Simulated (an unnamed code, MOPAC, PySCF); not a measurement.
Molecule: AlH2 (charge 0, doublet). SMILES: [AlH2]
Geometry from a B3LYP-D3(BJ)/def2-TZVP (unnamed code) optimisation:
```
Al
H 1 1.5996
H 1 1.5996 2 117.93
```
Charge 0, spin multiplicity 2.

Unscaled harmonic wavenumbers (cm⁻¹) in rising order, each level at the stationary point that it reaches from this structure (no distance between atoms moves by over 0.3 Å); the order of modes can differ between levels, and a negative number is imaginary. B3LYP-D3(BJ)/def2-TZVP (PySCF, at the structure above): 772, 1811, 1854.

PM6 (MOPAC): 845, 2476, 2539. Zero-point energy 8.4 against 6.3 kcal/mol; where all levels lie over 400 cm⁻¹, the wavenumbers are on average 1.277 times those of B3LYP-D3(BJ)/def2-TZVP.

HF/3-21G (unnamed code): 780, 1907, 1932. Zero-point energy 6.6 against 6.3 kcal/mol; where all levels lie over 400 cm⁻¹, the wavenumbers are on average 1.035 times those of B3LYP-D3(BJ)/def2-TZVP.

HF/6-31G* (unnamed code): 820, 1952, 1974. Zero-point energy 6.8 against 6.3 kcal/mol; where all levels lie over 400 cm⁻¹, the wavenumbers are on average 1.068 times those of B3LYP-D3(BJ)/def2-TZVP.
